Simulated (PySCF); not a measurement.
Gas-phase reaction: NbCl5 + ClO ⇌ NbOCl3 + 3 Cl

Energies from PySCF (xtb for GFN2), thermal terms from the rigid-rotor harmonic-oscillator model, ideal gas at 1 bar. † marks an energy on the PBE0/def2-TZVP geometry and frequencies; other levels use their own. Open shells (unrestricted): ClO (multiplicity 2, electronic degeneracy 4), Cl (multiplicity 2, electronic degeneracy 6); the rest are closed-shell singlets. GFN2 has no spin-polarisation term. Spin-orbit splitting is ignored; it lowers the true energy and changes the entropy of ClO, Cl. B3LYP is the form with VWN-RPA correlation. Nb: scalar-relativistic def2 core potential, no spin-orbit coupling. The harmonic model lacks anharmonicity and excited electronic states, which grow with temperature; levels with a mode under 35 cm⁻¹ are left out. Soft modes under 120 cm⁻¹ make the harmonic entropy rough for NbCl5, NbOCl3.

| level | ΔE electronic, kJ | ΔH°(298 K), kJ | ΔS°(298 K), J/K | ΔG°(600 K), kJ |
|---|---|---|---|---|
| B3LYP/def2-TZVP† | 205 | 205 | 232 | 65 |
| BLYP/def2-TZVP† | 221 | 221 | 232 | 82 |
| GFN2-xTB | 384 | 384 | 224 | 249 |
| M06-2X/def2-TZVP† | 222 | 222 | 232 | 82 |
| PBE/def2-SVP | 268 | 268 | 231 | 129 |
| PBE/def2-TZVP† | 284 | 284 | 232 | 144 |
| PBE0/def2-SVP† | 219 | 219 | 232 | 79 |
| r2SCAN/def2-TZVP† | 267 | 267 | 232 | 127 |
| LDA/def2-TZVP† | 412 | 412 | 232 | 272 |
| ωB97M-V/def2-TZVP† | 234 | 234 | 232 | 94 |
| ωB97X-V/def2-TZVP† | 220 | 220 | 232 | 80 |
ΔH° is lowest at B3LYP/def2-TZVP† and highest at LDA/def2-TZVP†. No reference value is set beside these.
